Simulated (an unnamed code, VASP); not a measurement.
# Ta3Ti5N8 (random alloy of the rock-salt TiN-TaN line, x = 0.375) in two plane-wave programs

One calculation is typed for both programs; each brings its own data sets. How far apart do they land? Of the first pair: The structure shown is the start of the unnamed-code relaxation below; VASP solves that cell, so the two are compared at the walk's first step.

Method: plane waves, with VASP 6.6.1 beside it; RPBE, in the unnamed code.

## (1) The structure

The cell holds 64 atoms: 20 Ti, 32 N and 12 Ta. Its edges and angles: a = 8.627 Å, b = 8.627 Å, c = 8.627 Å, α = 90.0°, β = 90.0°, γ = 90.0°. It derives from TiN (rock-salt TiN-TaN), repeated 2×2×2. Rock-salt TiN-TaN: 64 atoms, 12 of 32 Ti sites given to Ta at random, cell and internal coordinates interpolated linearly between the end members (Vegard's rule); (so at first; earlier steps may have moved the atoms), displaced by a Gaussian of 0.02 A. Lattice constants are starting values near those of PBE.

As a file:

```xyz
64
Lattice="8.6275 0.0000 0.0000 0.0000 8.6275 0.0000 0.0000 0.0000 8.6275" Properties=species:S:1:pos:R:3 pbc="T T T"
Ti    0.0325    8.6152    8.6170
Ti    2.1577    2.1685    8.6055
Ti    0.0180    8.6139    4.3113
Ti    8.6137    2.1489    6.4569
Ti    2.1419    2.1907    4.3148
Ti    8.6234    6.4824    2.1736
Ti    0.0032    4.3313    4.3200
Ti    0.0046    6.4859    6.4661
Ti    2.1809    6.4743    4.3062
Ti    4.3068    0.0009    8.6151
Ti    4.3219    2.1688    2.1350
Ti    6.4776    2.1306    8.6267
Ti    4.3463    2.1636    6.4466
Ti    4.3244    4.3165    0.0016
Ti    4.3075    6.4220    2.1777
Ti    6.4679    4.3113    2.1572
Ti    6.4756    6.4647    0.0099
Ti    4.3576    4.2758    4.3008
Ti    6.4452    4.3200    6.4807
Ti    6.4818    6.4755    4.3194
N     2.1354    0.0173    8.5814
N     2.1519    2.1861    2.1156
N     8.6055    8.6240    2.1393
N     0.0229    2.1749    0.0100
N     2.1382    8.6222    4.3244
N     2.1400    2.1434    6.4704
N     0.0148    8.6237    6.4529
N     8.6147    2.1607    4.3558
N     2.1498    4.2909    8.6205
N     2.1755    6.4763    2.1746
N     8.6215    4.3235    2.1553
N     8.5995    6.4417    8.6174
N     2.1164    4.3076    4.3303
N     2.1528    6.4743    6.4788
N     0.0076    4.3162    6.4932
N     8.6147    6.4791    4.3153
N     6.4846    8.6185    0.0245
N     6.4740    2.1717    2.1378
N     4.3200    0.0169    2.1397
N     4.2814    2.1793    0.0082
N     6.5100    8.5903    4.3385
N     6.4879    2.1533    6.4585
N     4.3012    0.0104    6.4478
N     4.3117    2.1742    4.3288
N     6.4830    4.3184    0.0136
N     6.5144    6.4794    2.1549
N     4.2913    4.3034    2.1369
N     4.3103    6.4904    0.0043
N     6.4887    4.3643    4.3087
N     6.4648    6.4843    6.4642
N     4.3396    4.3115    6.4583
N     4.3123    6.4938    4.3212
Ta    0.0349    2.1417    2.1633
Ta    2.1504    8.6198    2.1796
Ta    2.1345    0.0047    6.5038
Ta    0.0024    4.3261    0.0060
Ta    2.1418    4.3388    2.1671
Ta    2.1795    6.5010    0.0437
Ta    2.1608    4.3162    6.4573
Ta    6.4653    0.0007    2.1294
Ta    4.3132    8.6120    4.3392
Ta    6.4460    0.0110    6.4865
Ta    6.4867    2.1578    4.3100
Ta    4.3146    6.4661    6.4973
```

## (2) the unnamed code: relaxation, RPBE

The unnamed code runs on its default PAW (the set named soft_2) files.

The two programs are compared at the cell with which this relaxation starts, whose forces are those of its first step.

Contents of input.yaml:

```yaml
crystal:
  lattice:
    - [8.6275, 0.0, 0.0]
    - [0.0, 8.6275, 0.0]
    - [0.0, 0.0, 8.6275]
  atoms:
    - { symbol: Ti, position: [0.00377, 0.99858, 0.99878] }
    - { symbol: "N", position: [0.24751, 0.00201, 0.99466] }
    - { symbol: Ta, position: [0.00404, 0.24824, 0.25074] }
    - { symbol: "N", position: [0.24942, 0.25339, 0.24522] }
    - { symbol: Ta, position: [0.24925, 0.99911, 0.25263] }
    - { symbol: "N", position: [0.99745, 0.9996, 0.24796] }
    - { symbol: Ti, position: [0.2501, 0.25135, 0.99745] }
    - { symbol: "N", position: [0.00265, 0.25209, 0.00116] }
    - { symbol: Ti, position: [0.00209, 0.99842, 0.49972] }
    - { symbol: "N", position: [0.24783, 0.99938, 0.50123] }
    - { symbol: Ti, position: [0.9984, 0.24908, 0.74841] }
    - { symbol: "N", position: [0.24804, 0.24844, 0.74997] }
    - { symbol: Ta, position: [0.24741, 0.00054, 0.75385] }
    - { symbol: "N", position: [0.00172, 0.99956, 0.74794] }
    - { symbol: Ti, position: [0.24827, 0.25392, 0.50012] }
    - { symbol: "N", position: [0.99852, 0.25044, 0.50487] }
    - { symbol: Ta, position: [0.00028, 0.50143, 0.0007] }
    - { symbol: "N", position: [0.24918, 0.49735, 0.99919] }
    - { symbol: Ti, position: [0.99952, 0.75136, 0.25194] }
    - { symbol: "N", position: [0.25216, 0.75066, 0.25205] }
    - { symbol: Ta, position: [0.24825, 0.5029, 0.25119] }
    - { symbol: "N", position: [0.99931, 0.50113, 0.24982] }
    - { symbol: Ta, position: [0.25262, 0.75352, 0.00507] }
    - { symbol: "N", position: [0.99676, 0.74665, 0.99883] }
    - { symbol: Ti, position: [0.00037, 0.50203, 0.50073] }
    - { symbol: "N", position: [0.24531, 0.49929, 0.50192] }
    - { symbol: Ti, position: [0.00053, 0.75177, 0.74948] }
    - { symbol: "N", position: [0.24953, 0.75043, 0.75095] }
    - { symbol: Ta, position: [0.25046, 0.50028, 0.74845] }
    - { symbol: "N", position: [0.00088, 0.50028, 0.75262] }
    - { symbol: Ti, position: [0.25278, 0.75043, 0.49913] }
    - { symbol: "N", position: [0.99852, 0.75098, 0.50018] }
    - { symbol: Ti, position: [0.4992, 0.0001, 0.99856] }
    - { symbol: "N", position: [0.75162, 0.99896, 0.00284] }
    - { symbol: Ti, position: [0.50094, 0.25138, 0.24746] }
    - { symbol: "N", position: [0.75039, 0.25172, 0.24779] }
    - { symbol: Ta, position: [0.74938, 8.0e-05, 0.24682] }
    - { symbol: "N", position: [0.50073, 0.00196, 0.24801] }
    - { symbol: Ti, position: [0.75081, 0.24696, 0.99991] }
    - { symbol: "N", position: [0.49625, 0.2526, 0.00095] }
    - { symbol: Ta, position: [0.49994, 0.9982, 0.50295] }
    - { symbol: "N", position: [0.75456, 0.99569, 0.50287] }
    - { symbol: Ti, position: [0.50377, 0.25078, 0.74722] }
    - { symbol: "N", position: [0.752, 0.24958, 0.7486] }
    - { symbol: Ta, position: [0.74715, 0.00128, 0.75184] }
    - { symbol: "N", position: [0.49855, 0.00121, 0.74735] }
    - { symbol: Ta, position: [0.75186, 0.25011, 0.49957] }
    - { symbol: "N", position: [0.49976, 0.25201, 0.50174] }
    - { symbol: Ti, position: [0.50123, 0.50032, 0.00018] }
    - { symbol: "N", position: [0.75143, 0.50054, 0.00158] }
    - { symbol: Ti, position: [0.49928, 0.74436, 0.25241] }
    - { symbol: "N", position: [0.75507, 0.75102, 0.24977] }
    - { symbol: Ti, position: [0.74968, 0.49972, 0.25004] }
    - { symbol: "N", position: [0.4974, 0.4988, 0.24769] }
    - { symbol: Ti, position: [0.75058, 0.74931, 0.00115] }
    - { symbol: "N", position: [0.4996, 0.75229, 0.0005] }
    - { symbol: Ti, position: [0.50508, 0.4956, 0.4985] }
    - { symbol: "N", position: [0.75209, 0.50586, 0.49942] }
    - { symbol: Ta, position: [0.5001, 0.74948, 0.75309] }
    - { symbol: "N", position: [0.74933, 0.75158, 0.74926] }
    - { symbol: Ti, position: [0.74705, 0.50073, 0.75117] }
    - { symbol: "N", position: [0.503, 0.49974, 0.74857] }
    - { symbol: Ti, position: [0.7513, 0.75056, 0.50065] }
    - { symbol: "N", position: [0.49983, 0.75269, 0.50086] }
kpoints:
  mp_grid: { grid: [2, 2, 2] }
hamiltonian:
  xc: rpbe
scf:
  occupations: { method: fermi_dirac, width: 0.05 }
output:
  forces: true
relax:
  f_tol: 0.05
  max_steps: 150
  cell: {}
```

Command:

```
$ dft run input.yaml --threads 4 --pin off --max-ram 8192MiB --backend cpu --events-out ev --progress --plain --runs-dir out
```

Numbers of over 12 decimals in the logs are rounded to 6 here.

Output:

```text
Engine: dft, aarch64-unknown-linux-gnu
Pseudopotentials: kind: paw
Pseudopotential: Ti, paw, valence charge 12, recommended cutoff 420 eV (normal), Ti.paw
Pseudopotential: N, paw, valence charge 5, recommended cutoff 420 eV (normal), N.paw
Pseudopotential: Ta, paw, valence charge 13, recommended cutoff 420 eV (normal), Ta.paw
Functional definition: RPBE
  parameter kappa = 0.804
  parameter beta = 0.066725
  exchange = rpbe_x(kappa = kappa, mu = beta*pi^2/3)
  correlation = pbe_c(beta = beta)
Crystal: 64 atoms, lattice volume = 642.177 Å³
Basis set: ecut = 420 eV, 12533 PW (Γ), exchange–correlation on 120×120×120 points (8 copies of the dense FFT grid, shifted against one another)
Bands: 342, of which v1, the nominal top of the filled ones, is band 278 counted from 1 (277 counted from 0)
Symmetry: 1 space group operations
Space group: P1 (ITA 1), of the structure as read, at distance tolerance 8.6e-5 Å
k-points: 8
Non-local potential: Ti, projectors of the file, l = 0: 3, l = 1: 2, l = 2: 3, l = 3: 1
Non-local potential: N, projectors of the file, l = 0: 2, l = 1: 2, l = 2: 1
Non-local potential: Ta, projectors of the file, l = 0: 3, l = 1: 2, l = 2: 2, l = 3: 1
PAW form: soft (Blöchl's): semilocal exchange-correlation on the pseudo side does not see the compensation charge
PAW frozen core: Ti, regenerated for the run's functional, and the local potential with it (the file was generated under x = pbe(κ = 0.804, μ = 0.219515), c = pbe(β = 0.066725))
PAW frozen core: N, regenerated for the run's functional, and the local potential with it (the file was generated under x = pbe(κ = 0.804, μ = 0.219515), c = pbe(β = 0.066725))
PAW frozen core: Ta, regenerated for the run's functional, and the local potential with it (the file was generated under x = pbe(κ = 0.804, μ = 0.219515), c = pbe(β = 0.066725))
PAW one-centre angular grid: Ti, 590 points (default); XC on 64 Gauss nodes
PAW one-centre angular grid: N, 110 points (default); XC on 64 Gauss nodes
PAW one-centre angular grid: Ta, 590 points (default); XC on 64 Gauss nodes
Initial density: superposition of atomic densities (neutral atoms: chi_scale 0, normalization atom), corrected by the library's trained network
Initial wavefunctions: pseudopotential atomic-orbital guess
Functional: x = rpbe, c = pbe(β = 0.066725)
SCF iter   1: F=—  HF=-181841.385035 eV  |F-HF|=—  |Δ(HF+E_count)|=         —  Δρ=5.06e-3  dr2=2.41e-1  ethr=1.77e-3  ⟨swp⟩=4.2  Hψ=10105  notcnv=0  defer=44
preconditioner: auto → Kerker (q_TF=auto, 2.664 Å⁻¹)  [metal: Δε(μ)=0.006 eV  Ē_g=8.788 eV  σ=0.050 eV  W_gap=0.03  n_scr=202 (ndim 8)  ℏωp=25.4 eV  f_vac=0.000  D(μ)=30.29/eV (n_scr^D=256)]
SCF iter   2: F=—  HF=-181841.370705 eV  |F-HF|=—  |Δ(HF+E_count)|=   1.43e-2  Δρ=2.69e-3  dr2=8.85e-2  ethr=4.34e-5  ⟨swp⟩=1.5  Hψ=3169  notcnv=0  defer=70
SCF iter   3: F=—  HF=-181841.366224 eV  |F-HF|=—  |Δ(HF+E_count)|=   4.48e-3  Δρ=5.22e-4  dr2=6.45e-3  ethr=1.59e-5  ⟨swp⟩=2.0  Hψ=2829  notcnv=0  defer=70
SCF iter   4: F=—  HF=-181841.365527 eV  |F-HF|=—  |Δ(HF+E_count)|=   6.97e-4  Δρ=2.00e-4  dr2=9.53e-4  ethr=1.16e-6  ⟨swp⟩=2.0  Hψ=3360  notcnv=0  defer=70
SCF iter   5: F=—  HF=-181841.365414 eV  |F-HF|=—  |Δ(HF+E_count)|=   1.13e-4  Δρ=6.24e-5  dr2=4.72e-5  ethr=1.71e-7  ⟨swp⟩=2.1  Hψ=3371  notcnv=0  defer=70
SCF iter   6: F=—  HF=-181841.361359 eV  |F-HF|=—  |Δ(HF+E_count)|=   4.06e-3  Δρ=2.99e-5  dr2=5.95e-6  ethr=8.49e-9  ⟨swp⟩=2.0  Hψ=5022  notcnv=0  defer=71
SCF iter   7: F=—  HF=-181841.361361 eV  |F-HF|=—  |Δ(HF+E_count)|=   1.50e-6  Δρ=6.28e-6  dr2=3.15e-7  ethr=1.07e-9  ⟨swp⟩=2.0  Hψ=3607  notcnv=0  defer=71
SCF iter   8: F=-181841.361360 eV  HF=-181841.361361 eV  |F-HF|=3.73e-8  |Δ(HF+E_count)|=   2.26e-8  Δρ=1.97e-6  dr2=4.88e-8  ethr=1.80e-11  ⟨swp⟩=4.0  Hψ=7826  notcnv=0
SCF 1 converged in 8 iterations: F = -181841.361360 eV  dr2 = 4.88e-8
  greatest PAW one-centre occupation: 0.999 electrons in one spin orbital (limit 2), on the Ta atom at site 12 (counted from 0), in its partial waves of l = 0
relax step   1: F+E_penalty+E_count = -181841.36136048 eV  Δ(F+E_penalty+E_count) = +0.000e0 eV  max|allowed force component| = 1.158e0 eV/Å  Δτ_max = 0.0000 Å  P = +6.549 GPa  Ω = 642.177 Å³  (8 SCF iters, dr2 threshold 1.00e-7 eV, accepted)
Crystal: 64 atoms, lattice volume = 656.454 Å³
Basis set: ecut = 420 eV, 12917 PW (Γ), exchange–correlation on 120×120×120 points (8 copies of the dense FFT grid, shifted against one another)
Initial density: handed on by an earlier stage of this run
Initial wavefunctions: those handed on with the density
iter 1 solved again at ethr=1.56e-4 eV; its pass at ethr=3.10e-3 eV (dr2=8.68e-1 eV) is discarded
SCF iter   1: F=—  HF=-181842.292740 eV  |F-HF|=—  |Δ(HF+E_count)|=         —  Δρ=7.61e-3  dr2=8.84e-1  ethr=1.56e-4  ⟨swp⟩=4.9  Hψ=12479  notcnv=0  defer=4
[...]
atom  12  N     -0.00017969     0.00036650    -0.00007475
  atom  13  Ta     0.00053805    -0.00037019    -0.00002551
  atom  14  N     -0.00020288     0.00024526     0.00010318
  atom  15  Ti    -0.00022669    -0.00016832    -0.00033139
  atom  16  N     -0.00006548    -0.00003378     0.00075669
  atom  17  Ta     0.00004384    -0.00035664     0.00059766
  atom  18  N     -0.00060224    -0.00021254    -0.00029900
  atom  19  Ti     0.00040711    -0.00053383     0.00033026
  atom  20  N     -0.00012074    -0.00008496    -0.00002788
  atom  21  Ta    -0.00017396     0.00046651    -0.00019112
  atom  22  N      0.00007281     0.00010876    -0.00003442
  atom  23  Ta    -0.00012091    -0.00050435     0.00011703
  atom  24  N     -0.00007069     0.00036933    -0.00036262
  atom  25  Ti    -0.00001737    -0.00082337    -0.00045754
  atom  26  N     -0.00023207     0.00007623     0.00047644
  atom  27  Ti     0.00012320     0.00003277    -0.00005499
  atom  28  N     -0.00022524    -0.00015932     0.00029896
  atom  29  Ta    -0.00030375     0.00035735     0.00042007
  atom  30  N      0.00016492    -0.00027242    -0.00012819
  atom  31  Ti    -0.00018794     0.00016093    -0.00056900
  atom  32  N     -0.00016842    -0.00001880     0.00023645
  atom  33  Ti     0.00021225    -0.00052845     0.00036038
  atom  34  N     -0.00007982     0.00016207    -0.00043205
  atom  35  Ti     0.00073482    -0.00046842    -0.00051793
[...]
atom  57  Ti     0.00037992    -0.00001845     0.00012089
  atom  58  N     -0.00004281    -0.00024595     0.00013454
  atom  59  Ta     0.00073353    -0.00067734    -0.00020845
  atom  60  N     -0.00026801    -0.00010443    -0.00019852
  atom  61  Ti    -0.00002313    -0.00033476    -0.00001480
  atom  62  N      0.00007220     0.00033162     0.00017063
  atom  63  Ti     0.00037715     0.00023811     0.00036115
  atom  64  N     -0.00020409     0.00000712     0.00035238
  max |Σ_I F_I| component: 2.31e-5 eV/Å
--- Stress (GPa, compression-positive) ---
        0.001207      -0.000167      -0.000213
       -0.000167      -0.000767       0.000403
       -0.000213       0.000403       0.003462
  P = ⅓ Tr σ = 0.0013 GPa (0.013 kbar)
--- Relaxed structure (5 steps of the walk, 5 accepted, 2 SCFs on fresh bases) ---
  F+E_penalty+E_count = -181842.43006592 eV   max|allowed force component| = 8.787e-4 eV/Å   (the final SCF, on the basis selected at the relaxed cell)
  cell:  # Å, volume = 654.6191 Å³
    - [8.683075, -0.0080109, 0.00256482]
    - [-0.0080109, 8.683112, 0.00254312]
    - [0.00256482, 0.00254312, 8.682407]
  atoms:
    - { symbol: Ti, position: [-0.00225236, 1.000424, 0.999036] }
    - { symbol: N, position: [0.250291, 0.0028332, 1.000068] }
    - { symbol: Ta, position: [-0.00210319, 0.252597, 0.250106] }
    - { symbol: N, position: [0.252963, 0.250135, 0.250047] }
    - { symbol: Ta, position: [0.249792, 1.000710, 0.250103] }
    - { symbol: N, position: [1.000365, 0.997532, 0.250147] }
    - { symbol: Ti, position: [0.254621, 0.250802, 0.998769] }
    - { symbol: N, position: [0.00102308, 0.247529, -0.00212776] }
    - { symbol: Ti, position: [-0.000307037, 0.995850, 0.501423] }
    - { symbol: N, position: [0.247663, 1.000204, 0.500134] }
    - { symbol: Ti, position: [0.997895, 0.252604, 0.750087] }
    - { symbol: N, position: [0.250328, 0.250328, 0.750065] }
    - { symbol: Ta, position: [0.246908, 0.00358344, 0.750099] }
    - { symbol: N, position: [0.000165267, 1.000168, 0.750131] }
    - { symbol: Ti, position: [0.250074, 0.252750, 0.501165] }
    - { symbol: N, position: [1.002973, 0.249473, 0.502322] }
    - { symbol: Ta, position: [-0.00502175, 0.500145, -0.000783611] }
    - { symbol: N, position: [0.253616, 0.497401, 1.000113] }
    - { symbol: Ti, position: [0.995184, 0.747474, 0.253783] }
    - { symbol: N, position: [0.250141, 0.750507, 0.252561] }
    - { symbol: Ta, position: [0.253269, 0.500057, 0.252901] }
    - { symbol: N, position: [0.997813, 0.503144, 0.253009] }
    - { symbol: Ta, position: [0.250196, 0.749727, 0.000786899] }
    - { symbol: N, position: [0.998603, 0.753055, 1.000075] }
    - { symbol: Ti, position: [-0.00353502, 0.503353, 0.501592] }
    - { symbol: N, position: [0.250048, 0.500259, 0.500097] }
    - { symbol: Ti, position: [-0.00549252, 0.748149, 0.746373] }
    - { symbol: N, position: [0.247048, 0.750791, 0.747039] }
    - { symbol: Ta, position: [0.249874, 0.497656, 0.747330] }
    - { symbol: N, position: [-0.00179887, 0.500500, 0.747790] }
    - { symbol: Ti, position: [0.245784, 0.747399, 0.498784] }
    - { symbol: N, position: [0.999964, 0.750216, 0.500077] }
    - { symbol: Ti, position: [0.503091, 0.00474161, 1.001414] }
    - { symbol: N, position: [0.750235, 1.000450, 9.910256172797794e-5] }
    - { symbol: Ti, position: [0.503020, 0.255310, 0.246418] }
    - { symbol: N, position: [0.747352, 0.252680, 0.247181] }
    - { symbol: Ta, position: [0.750440, -0.00276688, 0.247299] }
    - { symbol: N, position: [0.499991, 0.000353371, 0.247638] }
    - { symbol: Ti, position: [0.747163, 0.254029, 0.998596] }
    - { symbol: N, position: [0.500280, 0.250533, 0.00011804] }
    - { symbol: Ta, position: [0.500772, 1.000300, 0.499418] }
    - { symbol: N, position: [0.753100, 0.996882, 0.500083] }
    - { symbol: Ti, position: [0.502343, 0.255988, 0.753817] }
    - { symbol: N, position: [0.749996, 0.252296, 0.752404] }
    - { symbol: Ta, position: [0.752840, 0.000620654, 0.752862] }
    - { symbol: N, position: [0.499705, 0.00344645, 0.753165] }
    - { symbol: Ta, position: [0.750359, 0.255517, 0.500983] }
    - { symbol: N, position: [0.497442, 0.251894, 0.500119] }
    - { symbol: Ti, position: [0.507731, 0.497039, 0.00153643] }
    - { symbol: N, position: [0.748302, 0.500319, 0.000181974] }
    - { symbol: Ti, position: [0.504808, 0.745685, 0.250094] }
    - { symbol: N, position: [0.750090, 0.748590, 0.250262] }
    - { symbol: Ti, position: [0.746643, 0.503846, 0.250098] }
    - { symbol: N, position: [0.501906, 0.500405, 0.249931] }
    - { symbol: Ti, position: [0.750253, 0.746577, 0.00130408] }
    - { symbol: N, position: [0.501703, 0.750866, 0.00236049] }
    - { symbol: Ti, position: [0.503924, 0.500233, 0.498896] }
    - { symbol: N, position: [0.750178, 0.502194, 0.500013] }
    - { symbol: Ta, position: [0.504093, 0.746402, 0.750104] }
    - { symbol: N, position: [0.752280, 0.748298, 0.749800] }
    - { symbol: Ti, position: [0.750496, 0.500007, 0.750098] }
    - { symbol: N, position: [0.502200, 0.498216, 0.750397] }
    - { symbol: Ti, position: [0.753434, 0.742767, 0.498654] }
    - { symbol: N, position: [0.499630, 0.748790, 0.497837] }
```

The job ended after 5.1 min (4 threads of Arm Neoverse V1, shared host; peak memory 5 GiB).

(Part 1 of 2 ends here.)

[Lines on the potential files, build, host, timing and source positions are cut from VASP's logs without a mark.]

[Logs are printed without paths, hosts, clocks, repeated set-up lines and the standing remarks that a program may print on its own settings, such as how far it seeks lower states.]

[Hosts, paths, dates, database ids (printed as entryN), source tags and the programs' standing remarks are cut or masked in the printed files.]

[VASP runs that did not converge can be left out without a line of their own.]
